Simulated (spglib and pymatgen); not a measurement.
Space group Imma (No. 74); a = 7.4767 Å, b = 7.5064 Å, c = 10.7871 Å, α = β = γ = 90.00°

```tsv
atom	site	symmetry	x	y	z
Cs	4e	mm2	0.0000	0.2500	0.6291
Cr	4c	.2/m.	0.2500	0.2500	0.2500
Fe	4a	2/m..	0.0000	0.0000	0.0000
F	4e	mm2	0.0000	0.2500	0.3109
F	4e	mm2	0.0000	0.7500	0.0785
F	16j	1	0.2030	0.0638	0.1290
```

Question: Do the factor-group analysis of the Γ-point phonons.

Answer: Point group mmm, 18 atoms in the primitive cell, 54 modes. Γ = 6Ag + 3B1g + 6B2g + 6B3g + 5Au + 10B1u + 9B2u + 9B3u. Acoustic: B1u + B2u + B3u. IR active: 9B1u + 8B2u + 8B3u. Raman active: 6Ag + 3B1g + 6B2g + 6B3g. Silent: 5Au. (Labels as in phonopy's character tables, standard setting.)

The structure is the DFT-relaxed one (GGA, GGA+U or r2SCAN) of Materials Project entry mp-1225950. By spglib and pymatgen, symprec 0.01 Å.
